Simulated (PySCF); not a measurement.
Gas-phase reaction: 2 SiF4.NH3 + N2 ⇌ 2 SiHF + 3 F2 + 2 N2H2

Computed with PySCF (xtb for GFN2) and rigid-rotor harmonic-oscillator thermochemistry at 1 bar. † marks an energy on the PBE0/def2-TZVP geometry and frequencies; other levels use their own. MP2 freezes the core. 6-31G* has spherical d functions here. All species are closed-shell singlets. B3LYP is the form with VWN-RPA correlation. Adducts (SiF4.NH3) have no counterpoise correction, and HF, PBE, BLYP, B3LYP and PBE0 lack dispersion. SiF4.NH3, SiHF: computed as isolated molecules; such fragments, hydroxides, amides, oligomers or adducts are transient or little studied in the gas. MP2 isn't extrapolated to the basis-set limit.

```tsv
level	ΔH°(298 K), kJ
B3LYP/6-31G*	3236
GFN2-xTB	2650
HF/6-31G*	(withheld)
HF/def2-TZVP†	(withheld)
MP2/def2-SVP†	3472
MP2/def2-TZVPP†	(withheld)
PBE0/def2-QZVP†	3392
PBE0/def2-SVP†	3300
PBE0/def2-TZVP	(withheld)
ωB97M-V/def2-TZVP†	3407
```

Q: What belongs in the gaps?

A: 
- HF/6-31G*, ΔH°(298 K), kJ: 3499
- HF/def2-TZVP†, ΔH°(298 K), kJ: 3574
- MP2/def2-TZVPP†, ΔH°(298 K), kJ: 3596
- PBE0/def2-TZVP, ΔH°(298 K), kJ: 3375
